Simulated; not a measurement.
# S on Ir(111): change of the work function

Aim: the work function of Ir(111) at several coverages of S (fcc site), and the dipole that each adsorbate carries.

Method: plane-wave DFT, PBE, built-in PAW.

## (1) Starting point

The cell holds 4 atoms: 4 Ir. Its edges and angles: a = 2.715 Å, b = 2.715 Å, c = 24.651 Å, α = 90.0°, β = 90.0°, γ = 60.0°. Vacuum lies along c.

## (2) The clean slab

The bare slab comes first, as the zero from which every change is counted. The two lowest layers are held at bulk places and the upper ones relax. The dipole correction removes the false field that a one-sided slab makes across the periodic vacuum, so each face gets a flat vacuum level of its own.

Input file input.yaml:

```yaml
crystal:
  lattice:
    - [2.7152900398, 0.0, 0.0]
    - [1.3576450199, 2.3515101531, 0.0]
    - [0.0, 0.0, 24.6510751011]
  atoms:
    - { symbol: Ir, position: [0.0, 0.0, 0.3650956383] }
    - { symbol: Ir, position: [0.3333333333, 0.3333333333, 0.4550318794] }
    - { symbol: Ir, position: [0.6666666667, 0.6666666667, 0.5449681206] }
    - { symbol: Ir, position: [0.0, 0.0, 0.6349043617] }
kpoints:
  mp_grid: { grid: [12, 12, 1] }
hamiltonian:
  xc: pbe
scf:
  occupations: { method: fermi_dirac, width: 0.1 }
  convergence: { dr2_threshold: 1.0e-08 }
efield:
  axis: 3
  dipole_correction: true
  ramp_position: 0.97
  ramp_width: 0.06
relax:
  f_tol: 0.02
  max_steps: 60
  constraints: [{ sites: [0, 1] }]
output:
  write_potential: true
  write_density: true
  volumetric_format: npy
```

Run with:

```console
$ dft run input.yaml --threads 4 --pin off --max-ram 6144MiB --backend cpu --events-out ev --progress --plain --runs-dir out
```

Numbers of over 12 decimals in the logs are rounded to 6 here.

The log of the run:

```text
Engine: dft, aarch64-unknown-linux-gnu
Pseudopotentials: kind: paw
Pseudopotential: Ir, paw, valence charge 17, recommended cutoff 420 eV (normal), Ir.paw
Functional definition: PBE
  parameter kappa = 0.804
  parameter beta = 0.066725
  exchange = pbe_x(kappa = kappa, mu = beta*pi^2/3)
  correlation = pbe_c(beta = beta)
Crystal: 4 atoms, lattice volume = 157.398 Å³
Basis set: ecut = 420 eV, 3101 PW (Γ), exchange–correlation on 40×40×360 points (8 copies of the dense FFT grid, shifted against one another)
Bands: 41, of which v1, the nominal top of the filled ones, is band 34 counted from 1 (33 counted from 0)
Symmetry: 6 space group operations
k-points: 19 of 144 (time reversal used)
Non-local potential: Ir, projectors of the file, l = 0: 3, l = 1: 2, l = 2: 2, l = 3: 1
PAW form: soft (Blöchl's): semilocal exchange-correlation on the pseudo side does not see the compensation charge
PAW one-centre angular grid: Ir, 590 points (default); XC on 64 Gauss nodes
Initial density: superposition of atomic densities (neutral atoms: chi_scale 0, normalization atom), corrected by the library's trained network
Initial wavefunctions: pseudopotential atomic-orbital guess
Functional: x = pbe(κ = 0.804, μ = 0.219515), c = pbe(β = 0.066725)
SCF iter   1: F=—  HF=-47739.534662 eV  |F-HF|=—  |Δ(HF+E_count)|=         —  Δρ=6.19e-3  dr2=3.30e-1  ethr=1.77e-3  p=0.000 e·Å  D=9.34e-15 V/Å  ΔV_dip=-0.00 eV  dr2_dipole=3.62e-7  V_vac-E_F(+/−)=5.19/5.19 eV  ⟨swp⟩=7.8  Hψ=3557  notcnv=0  defer=2
efield: sawtooth ramp at fractional position 0.9700 (set: `efield.ramp_position`, or a place that a band, a saddle search or an elastic batch's reference lends), width 0.0600; the density the first Hamiltonian is built on has a dipole p = 0.000 e·Å; the dipole correction subtracts the counter field D = 9.34e-15 V/Å, which shifts the + side's vacuum level by -0.00 eV against the − side's; the planar-averaged density in the ramp window peaks in size at 1.1e-5 e/Å³
preconditioner: auto → LDOS  [metal: Δε(μ)=0.097 eV  Ē_g=6.266 eV  σ=0.100 eV  W_gap=0.23  n_scr=18 (ndim 8)  ℏωp=17.8 eV  f_vac=0.579  D(μ)=3.93/eV (n_scr^D=16)  β→1.0]
SCF iter   2: F=—  HF=-47739.532903 eV  |F-HF|=—  |Δ(HF+E_count)|=   1.76e-3  Δρ=2.42e-3  dr2=2.91e-2  ethr=4.85e-4  p=-0.000 e·Å  D=-4.09e-5 V/Å  ΔV_dip=0.00 eV  dr2_dipole=6.08e-7  V_vac-E_F(+/−)=5.47/5.47 eV  ⟨swp⟩=1.8  Hψ=981  notcnv=0  defer=3
SCF iter   3: F=—  HF=-47739.530415 eV  |F-HF|=—  |Δ(HF+E_count)|=   2.49e-3  Δρ=5.42e-4  dr2=4.60e-4  ethr=4.28e-5  p=-0.000 e·Å  D=-3.23e-6 V/Å  ΔV_dip=0.00 eV  dr2_dipole=1.63e-8  V_vac-E_F(+/−)=5.48/5.48 eV  ⟨swp⟩=1.8  Hψ=1050  notcnv=0  defer=3
SCF iter   4: F=—  HF=-47739.530408 eV  |F-HF|=—  |Δ(HF+E_count)|=   6.62e-6  Δρ=1.07e-4  dr2=1.71e-5  ethr=6.77e-7  p=-0.000 e·Å  D=-2.54e-6 V/Å  ΔV_dip=0.00 eV  dr2_dipole=5.97e-10  V_vac-E_F(+/−)=5.49/5.48 eV  ⟨swp⟩=2.5  Hψ=1492  notcnv=0  defer=3
SCF iter   5: F=—  HF=-47739.530409 eV  |F-HF|=—  |Δ(HF+E_count)|=   4.11e-8  Δρ=3.97e-5  dr2=2.38e-6  ethr=2.51e-8  p=-0.000 e·Å  D=-6.64e-7 V/Å  ΔV_dip=0.00 eV  dr2_dipole=1.81e-10  V_vac-E_F(+/−)=5.49/5.49 eV  ⟨swp⟩=3.4  Hψ=1824  notcnv=0  defer=3
SCF iter   6: F=—  HF=-47739.530404 eV  |F-HF|=—  |Δ(HF+E_count)|=   4.32e-6  Δρ=1.67e-5  dr2=6.18e-7  ethr=3.51e-9  p=-0.000 e·Å  D=-9.94e-7 V/Å  ΔV_dip=0.00 eV  dr2_dipole=8.41e-11  V_vac-E_F(+/−)=5.49/5.49 eV  ⟨swp⟩=2.4  Hψ=1311  notcnv=0  defer=3
SCF iter   7: F=—  HF=-47739.530405 eV  |F-HF|=—  |Δ(HF+E_count)|=   3.13e-7  Δρ=3.98e-6  dr2=5.26e-8  ethr=9.08e-10  p=-0.000 e·Å  D=-2.22e-7 V/Å  ΔV_dip=0.00 eV  dr2_dipole=2.79e-12  V_vac-E_F(+/−)=5.49/5.49 eV  ⟨swp⟩=2.8  Hψ=1526  notcnv=0  defer=3
SCF iter   8: F=-47739.530405 eV  HF=-47739.530405 eV  |F-HF|=7.63e-9  |Δ(HF+E_count)|=   1.76e-8  Δρ=1.09e-6  dr2=3.19e-9  ethr=1.47e-11  p=-0.000 e·Å  D=-3.88e-8 V/Å  ΔV_dip=0.00 eV  dr2_dipole=1.15e-14  V_vac-E_F(+/−)=5.49/5.49 eV  ⟨swp⟩=11.1  Hψ=6015  notcnv=0
SCF 1 converged in 8 iterations: F = -47739.530405 eV  dr2 = 3.19e-9
  greatest PAW one-centre occupation: 1.000 electrons in one spin orbital (limit 2), on the Ir atom at site 1 (counted from 0), in its partial waves of l = 0
relax step   1: F+E_penalty+E_count = -47739.53040454 eV  Δ(F+E_penalty+E_count) = +0.000e0 eV  max|allowed force component| = 1.352e-1 eV/Å  Δτ_max = 0.0000 Å  (8 SCF iters, accepted)
Initial density: handed on by an earlier stage of this run
Initial wavefunctions: those handed on with the density
iter 1 solved again at ethr=1.27e-4 eV; its pass at ethr=3.10e-3 eV (dr2=8.61e-2 eV) is discarded
SCF iter   1: F=—  HF=-47739.531032 eV  |F-HF|=—  |Δ(HF+E_count)|=         —  Δρ=2.46e-3  dr2=7.87e-2  ethr=1.27e-4  p=-0.000 e·Å  D=-3.38e-7 V/Å  ΔV_dip=0.00 eV  dr2_dipole=3.17e-2  V_vac-E_F(+/−)=5.48/5.48 eV  ⟨swp⟩=1.9  Hψ=2300  notcnv=0  defer=5
efield: sawtooth ramp at fractional position 0.9700 (set: `efield.ramp_position`, or a place that a band, a saddle search or an elastic batch's reference lends), width 0.0600; the density the first Hamiltonian is built on has a dipole p = -0.000 e·Å; the dipole correction subtracts the counter field D = -3.38e-7 V/Å, which shifts the + side's vacuum level by +0.00 eV against the − side's; the planar-averaged density in the ramp window peaks in size at 2.8e-6 e/Å³
preconditioner: auto → LDOS  [metal: Δε(μ)=0.080 eV  Ē_g=6.312 eV  σ=0.100 eV  W_gap=0.19  n_scr=18 (ndim 8)  ℏωp=17.8 eV  f_vac=0.582  D(μ)=3.84/eV (n_scr^D=16)  β→1.0]
SCF iter   2: F=—  HF=-47739.530295 eV  |F-HF|=—  |Δ(HF+E_count)|=   7.36e-4  Δρ=1.06e-3  dr2=4.86e-3  ethr=1.16e-4  p=0.002 e·Å  D=2.34e-3 V/Å  ΔV_dip=-0.06 eV  dr2_dipole=1.15e-3  V_vac-E_F(+/−)=5.44/5.50 eV  ⟨swp⟩=2.0  Hψ=965  notcnv=0  defer=5
SCF iter   3: F=—  HF=-47739.529492 eV  |F-HF|=—  |Δ(HF+E_count)|=   8.04e-4  Δρ=4.91e-4  dr2=1.58e-3  ethr=7.15e-6  p=0.000 e·Å  D=5.10e-4 V/Å  ΔV_dip=-0.01 eV  dr2_dipole=1.15e-5  V_vac-E_F(+/−)=5.48/5.49 eV  ⟨swp⟩=3.0  Hψ=1497  notcnv=0  defer=5
SCF iter   4: F=—  HF=-47739.529184 eV  |F-HF|=—  |Δ(HF+E_count)|=   3.08e-4  Δρ=7.79e-5  dr2=1.08e-5  ethr=2.32e-6  p=0.001 e·Å  D=9.35e-4 V/Å  ΔV_dip=-0.02 eV  dr2_dipole=1.05e-6  V_vac-E_F(+/−)=5.47/5.49 eV  ⟨swp⟩=2.2  Hψ=1153  notcnv=0  defer=5
SCF iter   5: F=—  HF=-47739.529177 eV  |F-HF|=—  |Δ(HF+E_count)|=   7.14e-6  Δρ=3.71e-5  dr2=3.99e-6  ethr=1.59e-8  p=0.001 e·Å  D=8.37e-4 V/Å  ΔV_dip=-0.02 eV  dr2_dipole=1.40e-8  V_vac-E_F(+/−)=5.47/5.50 eV  ⟨swp⟩=2.9  Hψ=1583  notcnv=0  defer=5
SCF iter   6: F=—  HF=-47739.529168 eV  |F-HF|=—  |Δ(HF+E_count)|=   8.34e-6  Δρ=9.86e-6  dr2=2.12e-7  ethr=5.87e-9  p=0.001 e·Å  D=7.52e-4 V/Å  ΔV_dip=-0.02 eV  dr2_dipole=6.16e-9  V_vac-E_F(+/−)=5.48/5.49 eV  ⟨swp⟩=2.2  Hψ=1200  notcnv=0  defer=5
SCF iter   7: F=—  HF=-47739.529168 eV  |F-HF|=—  |Δ(HF+E_count)|=   2.30e-7  Δρ=4.00e-6  dr2=3.19e-8  ethr=3.11e-10  p=0.001 e·Å  D=7.21e-4 V/Å  ΔV_dip=-0.02 eV  dr2_dipole=6.66e-9  V_vac-E_F(+/−)=5.48/5.49 eV  ⟨swp⟩=3.1  Hψ=1431  notcnv=0  defer=5
SCF iter   8: F=-47739.529169 eV  HF=-47739.529169 eV  |F-HF|=8.45e-9  |Δ(HF+E_count)|=   8.39e-8  Δρ=1.08e-6  dr2=2.71e-9  ethr=1.47e-11  p=0.001 e·Å  D=7.05e-4 V/Å  ΔV_dip=-0.02 eV  dr2_dipole=3.01e-10  V_vac-E_F(+/−)=5.48/5.49 eV  ⟨swp⟩=11.2  Hψ=5954  notcnv=0
SCF 2 converged in 8 iterations: F = -47739.529169 eV  dr2 = 2.71e-9
  greatest PAW one-centre occupation: 1.000 electrons in one spin orbital (limit 2), on the Ir atom at site 2 (counted from 0), in its partial waves of l = 0
relax step   2: F+E_penalty+E_count = -47739.52916854 eV  Δ(F+E_penalty+E_count) = +1.236e-3 eV  max|allowed force component| = 2.063e-1 eV/Å  Δτ_max = 0.0402 Å  (8 SCF iters, rejected (line search))
SCF iter   1: F=—  HF=-47739.532187 eV  |F-HF|=—  |Δ(HF+E_count)|=         —  Δρ=1.53e-3  dr2=2.86e-2  ethr=4.36e-4  p=0.001 e·Å  D=7.05e-4 V/Å  ΔV_dip=-0.02 eV  dr2_dipole=1.13e-2  V_vac-E_F(+/−)=5.48/5.50 eV  ⟨swp⟩=2.7  Hψ=1390  notcnv=0  defer=5
efield: sawtooth ramp at fractional position 0.9700 (set: `efield.ramp_position`, or a place that a band, a saddle search or an elastic batch's reference lends), width 0.0600; the density the first Hamiltonian is built on has a dipole p = 0.001 e·Å; the dipole correction subtracts the counter field D = 7.05e-4 V/Å, which shifts the + side's vacuum level by -0.02 eV against the − side's; the planar-averaged density in the ramp window peaks in size at 2.3e-6 e/Å³
preconditioner: auto → LDOS  [metal: Δε(μ)=0.082 eV  Ē_g=6.284 eV  σ=0.100 eV  W_gap=0.20  n_scr=18 (ndim 8)  ℏωp=17.8 eV  f_vac=0.581  D(μ)=3.88/eV (n_scr^D=16)  β→1.0]
SCF iter   2: F=—  HF=-47739.531721 eV  |F-HF|=—  |Δ(HF+E_count)|=   4.67e-4  Δρ=6.52e-4  dr2=1.43e-3  ethr=4.20e-5  p=-0.000 e·Å  D=-4.32e-4 V/Å  ΔV_dip=0.01 eV  dr2_dipole=2.25e-4  V_vac-E_F(+/−)=5.50/5.49 eV  ⟨swp⟩=2.1  Hψ=1154  notcnv=0  defer=5
SCF iter   3: F=—  HF=-47739.531476 eV  |F-HF|=—  |Δ(HF+E_count)|=   2.44e-4  Δρ=3.15e-4  dr2=6.21e-4  ethr=2.10e-6  p=0.000 e·Å  D=4.60e-4 V/Å  ΔV_dip=-0.01 eV  dr2_dipole=3.40e-6  V_vac-E_F(+/−)=5.48/5.49 eV  ⟨swp⟩=2.9  Hψ=1511  notcnv=0  defer=5
SCF iter   4: F=—  HF=-47739.531352 eV  |F-HF|=—  |Δ(HF+E_count)|=   1.24e-4  Δρ=4.39e-5  dr2=3.31e-6  ethr=9.13e-7  p=0.000 e·Å  D=1.92e-4 V/Å  ΔV_dip=-0.00 eV  dr2_dipole=7.79e-8  V_vac-E_F(+/−)=5.49/5.49 eV  ⟨swp⟩=2.1  Hψ=1153  notcnv=0  defer=5
SCF iter   5: F=—  HF=-47739.531341 eV  |F-HF|=—  |Δ(HF+E_count)|=   1.07e-5  Δρ=2.02e-5  dr2=1.03e-6  ethr=4.87e-9  p=0.000 e·Å  D=2.40e-4 V/Å  ΔV_dip=-0.01 eV  dr2_dipole=6.27e-9  V_vac-E_F(+/−)=5.49/5.49 eV  ⟨swp⟩=3.1  Hψ=1636  notcnv=0  defer=5
SCF iter   6: F=—  HF=-47739.531341 eV  |F-HF|=—  |Δ(HF+E_count)|=   3.79e-7  Δρ=8.03e-6  dr2=1.31e-7  ethr=1.52e-9  p=0.000 e·Å  D=2.78e-4 V/Å  ΔV_dip=-0.01 eV  dr2_dipole=2.79e-9  V_vac-E_F(+/−)=5.49/5.49 eV  ⟨swp⟩=2.2  Hψ=1171  notcnv=0  defer=5
SCF iter   7: F=—  HF=-47739.531342 eV  |F-HF|=—  |Δ(HF+E_count)|=   1.54e-7  Δρ=2.33e-6  dr2=1.11e-8  ethr=1.93e-10  p=0.000 e·Å  D=2.91e-4 V/Å  ΔV_dip=-0.01 eV  dr2_dipole=3.45e-9  V_vac-E_F(+/−)=5.49/5.49 eV  ⟨swp⟩=2.3  Hψ=1199  notcnv=0  defer=5
SCF iter   8: F=-47739.531342 eV  HF=-47739.531342 eV  |F-HF|=4.76e-9  |Δ(HF+E_count)|=   3.00e-8  Δρ=5.88e-7  dr2=7.07e-10  ethr=1.47e-11  p=0.000 e·Å  D=2.99e-4 V/Å  ΔV_dip=-0.01 eV  dr2_dipole=3.66e-11  V_vac-E_F(+/−)=5.49/5.49 eV  ⟨swp⟩=10.5  Hψ=5643  notcnv=0
SCF 3 converged in 8 iterations: F = -47739.531342 eV  dr2 = 7.07e-10
relax step   3: F+E_penalty+E_count = -47739.53134163 eV  Δ(F+E_penalty+E_count) = -9.371e-4 eV  max|allowed force component| = 2.789e-3 eV/Å  Δτ_max = 0.0158 Å  (8 SCF iters, accepted)
NSCF: frozen V_eff on 19 k-points
the band table was solved once a step of the walk had ended and its energy, with any forces and stress, was formed, with the checks that follow a solve (3881 applications of the Hamiltonian). They found nothing against the state; the energy, forces and stress were not computed again (output.eigenvalues in the input reference)
WARN: The output density's exchange-correlation potential varies sharply where the density is thin. Do not read a vacuum level from v_tot or v_xc, or from such a field of the output density. On a cell that repeats whose density bears no net charge and no dipole along the vacuum's axis use v_es (v_loc + v_h of the components); under efield.dipole_correction with no amplitude use v_es + v_field, which holds any externa [...]
SCF converged after 8 iterations
Free energy (F): -47739.531342 eV
Harris-Foulkes:  -47739.531342 eV  (|F-HF|=4.76e-9)
Internal energy: -47739.398849 eV  (E = F + TS)
E sigma→0 (E₀):  -47739.465095 eV
Entropy (-TS):   -0.132493 eV (-33.123 meV/atom)
Fermi energy:    5.735751 eV
Dipole field:    D = 0.000308 V/Å  (p = 0.000268 e·Å, saw-weighted, corrected)
Work function:   Φ+ = 5.4864 eV   Φ− = 5.4940 eV
Levels:          The Fermi level and band energies are counted from a zero that moves with the ramp; work functions are not
--- Per-component energies (eV) ---
  E_band       = -1671.576538
  E_kinetic    = 2486.113090
  E_local      = -117421.112916  (includes V_loc(G=0)·N_el)
  E_nonlocal   = 291.629511
  E_hartree    = 57547.560114
  E_xc         = -1068.589999
  E_vxc        = -1195.849487  (∫ρ·V_xc dr)
  E_paw        = -36893.549534  (= ΣΔE_a)
  E_vpaw       = -927.471881  (= ΣTr[D̂ρ^β])
  E_aug_tail   = 0.000219  (compensation charges beyond the density's cutoff)
  E_efield     = 0.000000  (sawtooth field / dipole correction)
  E_vefield    = 0.000096  (∫n·V_field dr)
  E_ewald      = 47318.550667
  E_smearing   = -0.132493  (= −TS)
  E_closure    = -0.000000  (closes the sum)
  Σ components = -47739.531342   (vs F -47739.531342, Δ=0.00e0)
--- Forces (eV/Å), atoms counted from 1 ---
  atom   1  Ir     0.00000000    -0.00000000     0.12831674
  atom   2  Ir    -0.00000000    -0.00000000    -0.13090793
  atom   3  Ir     0.00000000     0.00000000    -0.00020093
  atom   4  Ir    -0.00000000     0.00000000     0.00278891
  max |Σ_I F_I| component: 3.21e-6 eV/Å
--- Band table (eV; the first three rows and the last of 19) ---
  k-point 0: bands = [... 30 lower, 2.8245, 4.5654, 4.5654, 4.9154, 4.9154, 5.0203, 5.8533, 5.8533, ... 3 higher]
  k-point 1: bands = [... 30 lower, 3.0292, 4.3234, 4.3914, 4.3950, 4.8764, 4.9658, 5.3069, 5.8533, ... 3 higher]
  k-point 2: bands = [... 30 lower, 3.6025, 3.6292, 3.8672, 4.2957, 4.5009, 4.9807, 5.8191, 5.8473, ... 3 higher]
  k-point 18: bands = [... 30 lower, 4.4076, 4.4245, 5.5716, 6.0441, 6.1830, 6.1849, 11.3203, 11.4245, ... 3 higher]
--- Relaxed structure (3 steps of the walk, 2 accepted, 0 SCFs on fresh bases) ---
  F+E_penalty+E_count = -47739.53134163 eV   max|allowed force component| = 2.789e-3 eV/Å
  atoms:
    - { symbol: Ir, position: [0.0, 0.0, 0.365096] }
    - { symbol: Ir, position: [0.333333, 0.333333, 0.4550318794] }
    - { symbol: Ir, position: [0.666667, 0.666667, 0.544863] }
    - { symbol: Ir, position: [-7.456012734791833e-19, 0, 0.634264] }
```

The job ended after 10 s (4 threads of Arm Neoverse V1, shared host; peak memory 0.47 GiB).

Relaxation path:

| step | energy less that of the first step (eV) | largest force component (eV/Å) |
| --- | --- | --- |
| 1 | 0.0000 | 0.1352 |
| 2 | 0.0012 | 0.2063 |
| 3 | -0.0009 | 0.0028 |

Relaxation step 2 was tried and not accepted.

Forces are held to the 6 operations that the run works with; a distortion that breaks them can't arise in this run.

The atoms that moved most (Å):

| atom | dx | dy | dz | length |
| --- | --- | --- | --- | --- |
| Ir4 | 0.000 | 0.000 | -0.016 | 0.016 |

Final coordinates:

```xyz
4
Lattice="2.7153 0.0000 0.0000 1.3576 2.3515 0.0000 0.0000 0.0000 24.6511" Properties=species:S:1:pos:R:3
Ir    0.0000    0.0000    9.0000
Ir    1.3576    0.7838   11.2170
Ir    2.7153    1.5677   13.4315
Ir    0.0000    0.0000   15.6353
```

This step gave:

- energy at zero smearing: -47739.4651 eV
- work function, upper face: 5.486 eV
- dipole along the normal: 2.68e-4 e·Å

Running mean over 2.217 Å of the planar mean; the ramp of the sawtooth is left out. The electron's electrostatic potential energy less the Fermi level by z:

| z (Å) | electron's electrostatic potential energy less the Fermi level (eV) |
| --- | --- |
| 3.5 | 5.49 |
| 4.0 | 5.49 |
| 4.5 | 5.49 |
| 5.0 | 5.49 |
| 5.5 | 5.47 |
| 6.0 | 5.42 |
| 6.5 | 5.19 |
| 7.0 | 4.28 |
| 7.5 | 0.793 |
| 8.0 | -5.49 |
| 8.5 | -10.8 |
| 9.0 | -12.7 |
| 9.5 | -13.1 |
| 10.0 | -13.3 |
| 10.5 | -13.4 |
| 11.0 | -13.5 |
| 11.5 | -13.6 |
| 12.0 | -13.6 |
| 12.5 | -13.6 |
| 13.0 | -13.6 |
| 13.5 | -13.6 |
| 14.0 | -13.6 |
| 14.5 | -13.5 |
| 15.0 | -13.3 |
| 15.5 | -12.9 |
| 16.0 | -11.7 |
| 16.5 | -7.22 |
| 17.0 | -0.753 |
| 17.5 | 3.68 |
| 18.0 | 5.04 |
| 18.5 | 5.38 |
| 19.0 | 5.46 |
| 19.5 | 5.48 |
| 20.0 | 5.48 |
| 20.5 | 5.49 |
| 21.0 | 5.49 |
| 21.5 | 5.49 |

The relaxation took 3 steps and lowered the energy by 9.4e-4 eV; the largest force on the free atoms ends at 0.0028 eV/Å.

The work function of the upper face is 5.49 eV.

(Part 1 of 3 ends here.)

[Logs are printed without paths, hosts, clocks, repeated set-up lines and the standing remarks that a program may print on its own settings, such as how far it seeks lower states.]

[Hosts, paths, dates, database ids (printed as entryN), source tags and the programs' standing remarks are cut or masked in the printed files.]

[Maps of the electrostatic potential energy from the program leave out the sawtooth potential of an applied field or a dipole correction, so their vacuum need not be flat; planar profiles and work functions include it.]
